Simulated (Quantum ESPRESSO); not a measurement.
**K2NaSbI6: field gradients at the nuclei**

```
CELL_PARAMETERS angstrom
      0.00000     6.14759     6.14759
      6.14759     0.00000     6.14759
      6.14759     6.14759     0.00000
ATOMIC_POSITIONS crystal
  K  0.75000 0.75000 0.75000
  K  0.25000 0.25000 0.25000
  Na 0.50000 0.50000 0.50000
  Sb 0.00000 0.00000 0.00000
  I  0.75444 0.24556 0.24556
  I  0.24556 0.75444 0.75444
  I  0.24556 0.75444 0.24556
  I  0.75444 0.24556 0.75444
  I  0.24556 0.24556 0.75444
  I  0.75444 0.75444 0.24556
```
The geometry is a computed Materials Project entry, not a measured one. It is K2NaSbI6 in Fm-3m; whether this form has been observed was not checked. Stability against distortions was not tested.

Convention: |Vzz| is the largest principal value, η_Q = (Vxx − Vyy)/Vzz, |C_Q| = |eQVzz/h|. Cores are frozen. I had no test against all-electron runs. Spin–orbit coupling is left out, a limit on I.

Quadrupole moments taken as inputs (sizes, barn, from the tables of PySCF and pymatgen): ³⁹K 0.0585, ²³Na 0.104, ¹²¹Sb 0.543, ¹²⁷I 0.696.

Problem. What do the calculations give at each independent site (field gradients by PBE PAW (JTH datasets; density from pw.x of a modified build of Quantum ESPRESSO, gradients reconstructed from it by a script), 30 Ha, k-mesh 3×3×3 through Γ)?

Solution. 
| site | site symmetry | Vzz (a.u.) | η_Q | ∣C_Q∣ (MHz) |
|---|---|---|---|---|
| K (atoms 1, 2) | -43m | 0 | – | 0 (³⁹K) |
| Na (atom 3) | m-3m | 0 | – | 0 (²³Na) |
| Sb (atom 4) | m-3m | 0 | – | 0 (¹²¹Sb) |
| I (atoms 5, 6, 7, 8, 9, 10) | 4mm | 4.175 | 0.00 | 683 (¹²⁷I) |
